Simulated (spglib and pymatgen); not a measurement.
**Cr3PC: a form to analyse**

An unreduced description of a crystal follows.

```cif
data_C2Cr6P2
_chemical_formula_sum 'C2 Cr6 P2'
_space_group_name_H-M_alt 'P 1'
_space_group_IT_number 1
_cell_length_a 5.12102
_cell_length_b 8.88289
_cell_length_c 5.12102
_cell_angle_alpha 125.205
_cell_angle_beta 33.754
_cell_angle_gamma 118.641
loop_
_space_group_symop_operation_xyz
  'x, y, z'
loop_
_atom_site_label
_atom_site_type_symbol
_atom_site_fract_x
_atom_site_fract_y
_atom_site_fract_z
_atom_site_occupancy
C1 C 0.73995 0.27569 0.31684 1
C2 C 0.73995 0.77569 0.81684 1
Cr1 Cr 0.11041 0.72017 0.13178 1
Cr2 Cr 0.11041 0.33121 0.74282 1
Cr3 Cr 0.36949 0.83121 0.50190 1
Cr4 Cr 0.79987 0.52569 0.62676 1
Cr5 Cr 0.36949 0.22017 0.89086 1
Cr6 Cr 0.68003 0.02569 0.00692 1
P1 P 0.48332 0.52569 0.31021 1
P2 P 0.99658 0.02569 0.32347 1
```

Q: Find the space group, the conventional cell and the occupied Wyckoff positions.

A: Orthorhombic, point group mmm, Pearson symbol oS20; the primitive cell holds 10 atoms. Sites, in one of the equivalent choices of origin:

Space group Cmcm (No. 63); a = 2.973 Å, b = 9.801 Å, c = 7.258 Å, α = β = γ = 90.00°

| atom | site | symmetry | x | y | z |
|---|---|---|---|---|---|
| Cr | 8f | m.. | 0.0000 | 0.6295 | 0.0555 |
| Cr | 4c | m2m | 0.0000 | 0.0599 | 0.7500 |
| P | 4c | m2m | 0.0000 | 0.2566 | 0.2500 |
| C | 4a | 2/m.. | 0.0000 | 0.0000 | 0.0000 |

Structure: Materials Project mp-1078492, relaxed with DFT. By spglib and pymatgen, symprec 0.01 Å.
